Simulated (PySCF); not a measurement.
Gas-phase reaction: 2 Ga(CH₃)₃ + H₂ ⇌ 2 GaH(CH₃)₂ + 2 CH₃

Method: PySCF energies plus ideal-gas RRHO corrections (1 bar). † marks an energy on the PBE0/def2-TZVP geometry and frequencies; other levels use their own. Open shells (unrestricted): CH₃ (multiplicity 2); the rest are closed-shell singlets. Ga: all electrons, no relativistic terms. GaH(CH₃)₂: computed as isolated molecules; such fragments, hydroxides, amides, oligomers or adducts are transient or little studied in the gas.

BLYP/def2-TZVP† gives ΔH°(298 K) = 357 kJ.

**Question.** What do PBE0/def2-TZVP, PBE0/def2-SVP†, LDA/def2-TZVP† give?

**Answer.** PBE0/def2-TZVP: 378 kJ; PBE0/def2-SVP†: 380 kJ; LDA/def2-TZVP†: 470 kJ. For scale, ΔH°(298 K) is 357 kJ at this level, 397 kJ at ωB97M-V/def2-TZVP†, and runs from 223 to 470 kJ over the 18 levels computed.
